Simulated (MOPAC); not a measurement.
Input for MOPAC: PM3 on C2H9NSe (a complex), monomers drawn apart or pushed together.

```
PM3 1SCF PRECISE CHARGE=0 THREADS=1
C2H9NSe

C     -1.51474278 1    -0.57553886 1    -0.86855350 1
Se    -1.01596425 1    -0.37286850 1     1.02522407 1
N      0.71729308 1    -1.03897854 1     1.04689667 1
H     -1.48724855 1    -1.62447013 1    -1.15632559 1
H     -2.53425606 1    -0.20074237 1    -0.96247107 1
H     -0.85297505 1     0.01490731 1    -1.49883026 1
H      0.74078357 1    -2.01101562 1     0.76441283 1
H      1.32702353 1    -0.49583144 1     0.44819257 1
C     -0.00655236 1    -0.07131096 1     4.32054245 1
H     -0.26490292 1     0.96229990 1     4.09225366 1
H      0.54684201 1    -0.10839745 1     5.25859885 1
H     -0.91988104 1    -0.65794875 1     4.41457715 1
H      0.60190581 1    -0.47788279 1     3.51415626 1
```

It printed:

```
*******************************************************************************
 **                                                                           **
 **                              MOPAC v23.2.5                                **
 **                                                                           **
 *******************************************************************************
 ** MOPAC's Digital Object Identifier: https://doi.org/10.5281/zenodo.6511958 **
 **                                                                           **
 ** Please cite the open-source release paper for use of this MOPAC version:  **
 ** J. E. Moussa and J. J. P. Stewart (2026)                                  **
 ** MOPAC: An open-source semiempirical molecular orbital program             **
 ** J. Open Source Softw., 11(119), 8025, https://doi.org/10.21105/joss.08025 **
 *******************************************************************************

                              PM3 CALCULATION RESULTS

 *******************************************************************************
 *  PM3        - The PM3 Hamiltonian to be used
 *
 *
 *
 *                 CHARGE ON SYSTEM = 0
 *
 *
 *
 *  PRECISE    - TIGHTER CRITERIA TO BE USED
 *  1SCF       - DO 1 SCF AND THEN STOP
 *  THREADS=1  - MULTI-THREADING NOT USED
 *  T=         - A TIME OF 172800.0 SECONDS REQUESTED
 *  DUMP=N     - RESTART FILE WRITTEN EVERY 7200.0 SECONDS REQUESTED
 *******************************************************************************
PM3 1SCF PRECISE CHARGE=0 THREADS=1
 C2H9NSe

   ATOM   CHEMICAL          X               Y               Z
  NUMBER   SYMBOL      (ANGSTROMS)     (ANGSTROMS)     (ANGSTROMS)

     1       C         -1.51474278  *  -0.57553886  *  -0.86855350  *
     2      Se         -1.01596425  *  -0.37286850  *   1.02522407  *
     3       N          0.71729308  *  -1.03897854  *   1.04689667  *
     4       H         -1.48724855  *  -1.62447013  *  -1.15632559  *
     5       H         -2.53425606  *  -0.20074237  *  -0.96247107  *
     6       H         -0.85297505  *   0.01490731  *  -1.49883026  *
     7       H          0.74078357  *  -2.01101562  *   0.76441283  *
     8       H          1.32702353  *  -0.49583144  *   0.44819257  *
     9       C         -0.00655236  *  -0.07131096  *   4.32054245  *
    10       H         -0.26490292  *   0.96229990  *   4.09225366  *
    11       H          0.54684201  *  -0.10839745  *   5.25859885  *
    12       H         -0.91988104  *  -0.65794875  *   4.41457715  *
    13       H          0.60190581  *  -0.47788279  *   3.51415626  *



          CARTESIAN COORDINATES

    NO.       ATOM           X           Y           Z

     1         C         -1.5147     -0.5755     -0.8686
     2        Se         -1.0160     -0.3729      1.0252
     3         N          0.7173     -1.0390      1.0469
     4         H         -1.4872     -1.6245     -1.1563
     5         H         -2.5343     -0.2007     -0.9625
     6         H         -0.8530      0.0149     -1.4988
     7         H          0.7408     -2.0110      0.7644
     8         H          1.3270     -0.4958      0.4482
     9         C         -0.0066     -0.0713      4.3205
    10         H         -0.2649      0.9623      4.0923
    11         H          0.5468     -0.1084      5.2586
    12         H         -0.9199     -0.6579      4.4146
    13         H          0.6019     -0.4779      3.5142

  H: (PM3): J. J. P. STEWART, J. COMP. CHEM. 10, 209 (1989).
  C: (PM3): J. J. P. STEWART, J. COMP. CHEM. 10, 209 (1989).
  N: (PM3): J. J. P. STEWART, J. COMP. CHEM. 10, 209 (1989).
 Se: (PM3): J. J. P. STEWART, J. COMP. CHEM. 12, 320-341 (1991).

           Empirical Formula: C2 H9 N Se  =    13 atoms



      MOLECULAR POINT GROUP   :   Cs


      RHF CALCULATION, NO. OF DOUBLY OCCUPIED LEVELS = 14


 -------------------------------------------------------------------------------
 PM3 1SCF PRECISE CHARGE=0 THREADS=1
 C2H9NSe



     1SCF WAS SPECIFIED, SO BFGS WAS NOT USED
     SCF FIELD WAS ACHIEVED


                              PM3 CALCULATION
                                                       MOPAC v23.2.5 Linux




          FINAL HEAT OF FORMATION =        -31.59556 KCAL/MOL =    -132.19582 KJ/MOL


          COSMO AREA              =        139.47 SQUARE ANGSTROMS
          COSMO VOLUME            =        124.58 CUBIC ANGSTROMS

          IONIZATION POTENTIAL    =          9.183297 EV
          HOMO LUMO ENERGIES (EV) =         -9.183 -0.626
          NO. OF FILLED LEVELS    =         14
          MOLECULAR WEIGHT        =        126.0598         POINT GROUP:  Cs

          MOLECULAR DIMENSIONS (Angstroms)

            Atom       Atom       Distance
            H    11    H     5     6.94287
            H     7    H    10     3.78091
            H    12    H     8     3.05718


          SCF CALCULATIONS        =          1





   ATOM   CHEMICAL          X               Y               Z
  NUMBER   SYMBOL      (ANGSTROMS)     (ANGSTROMS)     (ANGSTROMS)

     1       C         -1.51474278  *  -0.57553886  *  -0.86855350  *
     2      Se         -1.01596425  *  -0.37286850  *   1.02522407  *
     3       N          0.71729308  *  -1.03897854  *   1.04689667  *
     4       H         -1.48724855  *  -1.62447013  *  -1.15632559  *
     5       H         -2.53425606  *  -0.20074237  *  -0.96247107  *
     6       H         -0.85297505  *   0.01490731  *  -1.49883026  *
     7       H          0.74078357  *  -2.01101562  *   0.76441283  *
     8       H          1.32702353  *  -0.49583144  *   0.44819257  *
     9       C         -0.00655236  *  -0.07131096  *   4.32054245  *
    10       H         -0.26490292  *   0.96229990  *   4.09225366  *
    11       H          0.54684201  *  -0.10839745  *   5.25859885  *
    12       H         -0.91988104  *  -0.65794875  *   4.41457715  *
    13       H          0.60190581  *  -0.47788279  *   3.51415626  *

                             CARTESIAN COORDINATES

   1    C       -1.514742780    -0.575538860    -0.868553500
   2   Se       -1.015964250    -0.372868500     1.025224070
   3    N        0.717293080    -1.038978540     1.046896670
   4    H       -1.487248550    -1.624470130    -1.156325590
   5    H       -2.534256060    -0.200742370    -0.962471070
   6    H       -0.852975050     0.014907310    -1.498830260
   7    H        0.740783570    -2.011015620     0.764412830
   8    H        1.327023530    -0.495831440     0.448192570
   9    C       -0.006552360    -0.071310960     4.320542450
  10    H       -0.264902920     0.962299900     4.092253660
  11    H        0.546842010    -0.108397450     5.258598850
  12    H       -0.919881040    -0.657948750     4.414577150
  13    H        0.601905810    -0.477882790     3.514156260


           Empirical Formula: C2 H9 N Se  =    13 atoms



      MOLECULAR POINT GROUP   :   Cs


                  EIGENVALUES
 -30.29237 -29.67729 -28.07798 -17.45267 -16.62253 -14.97383 -14.69856 -14.18237
 -13.27341 -13.24164 -13.05622 -11.20162 -10.35755  -9.18330  -0.62635  -0.28131
   3.28955   3.71917   3.77961   3.81492   4.35517   4.62679   4.94368   4.96159
   5.04268


              NET ATOMIC CHARGES AND DIPOLE CONTRIBUTIONS

  ATOM NO.   TYPE          CHARGE      No. of ELECS.   s-Pop       p-Pop
    1          C          -0.286987        4.2870     1.17000     3.11698
    2         Se           0.014585        5.9854     1.90471     4.08070
    3          N          -0.083627        5.0836     1.45623     3.62740
    4          H           0.074511        0.9255     0.92549
    5          H           0.089855        0.9101     0.91014
    6          H           0.074510        0.9255     0.92549
    7          H           0.057519        0.9425     0.94248
    8          H           0.057519        0.9425     0.94248
    9          C          -0.134336        4.1343     1.11583     3.01850
   10          H           0.032614        0.9674     0.96739
   11          H           0.025628        0.9744     0.97437
   12          H           0.032867        0.9671     0.96713
   13          H           0.045342        0.9547     0.95466
 DIPOLE           X         Y         Z       TOTAL
 POINT-CHG.     0.385    -0.195    -0.219     0.484
 HYBRID         0.307    -0.608    -2.345     2.442
 SUM            0.691    -0.803    -2.565     2.775


          ATOMIC ORBITAL ELECTRON POPULATIONS

     Atom    s        px        py        pz
    1  C   1.17000   1.06322   1.05281   1.00096
    2 Se   1.90471   1.12395   1.85008   1.10666
    3  N   1.45623   1.00246   1.03381   1.59113
    4  H   0.92549
    5  H   0.91014
    6  H   0.92549
    7  H   0.94248
    8  H   0.94248
    9  C   1.11583   1.00760   1.00802   1.00289
   10  H   0.96739
   11  H   0.97437
   12  H   0.96713
   13  H   0.95466

 **********************
 *                    *
 * JOB ENDED NORMALLY *
 *                    *
 **********************




 == MOPAC DONE ==
```

The run finished.

Cost: very roughly 0.03 core-seconds.
